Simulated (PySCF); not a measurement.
Gas-phase reaction: 3 vinylsilane = 2 SiH + 2 C₂H₄ + (CH₃)₂SiH₂

Computed with PySCF and rigid-rotor harmonic-oscillator thermochemistry at 1 bar. † marks an energy on the PBE0/def2-TZVP geometry and frequencies; other levels use their own. 6-31G* has spherical d functions here. Open shells (unrestricted): SiH (multiplicity 2, electronic degeneracy 4); the rest are closed-shell singlets. Spin-orbit splitting is ignored; it lowers the true energy and changes the entropy of SiH. B3LYP is the form with VWN-RPA correlation. The harmonic model lacks anharmonicity and excited electronic states, which grow with temperature; levels with a mode under 35 cm⁻¹ are left out. Internal rotation in vinylsilane, (CH₃)₂SiH₂ is treated as a harmonic vibration of one conformer, which makes the entropy rough.

ΔH° and ΔS° at 298 K: B3LYP/6-31G* 441 kJ, 275 J/K; B3LYP/def2-TZVP† 453 kJ, 273 J/K; BLYP/def2-TZVP† 438 kJ, 273 J/K.

Question: With the heat capacities included, give log10 K (1 bar) at 600, 1200, 1600, 1800, 2500 K from B3LYP/6-31G*, B3LYP/def2-TZVP†, BLYP/def2-TZVP†.

Answer: 
```json
[
 {"T (K)": "600", "B3LYP/6-31G*": "-24.1", "B3LYP/def2-TZVP†": "-25.2", "BLYP/def2-TZVP†": "-24.0"},
 {"T (K)": "1200", "B3LYP/6-31G*": "-5.4", "B3LYP/def2-TZVP†": "-6.0", "BLYP/def2-TZVP†": "-5.4"},
 {"T (K)": "1600", "B3LYP/6-31G*": "-0.9", "B3LYP/def2-TZVP†": "-1.4", "BLYP/def2-TZVP†": "-0.9"},
 {"T (K)": "1800", "B3LYP/6-31G*": "0.6", "B3LYP/def2-TZVP†": "0.1", "BLYP/def2-TZVP†": "0.6"},
 {"T (K)": "2500", "B3LYP/6-31G*": "3.8", "B3LYP/def2-TZVP†": "3.4", "BLYP/def2-TZVP†": "3.7"}
]
```
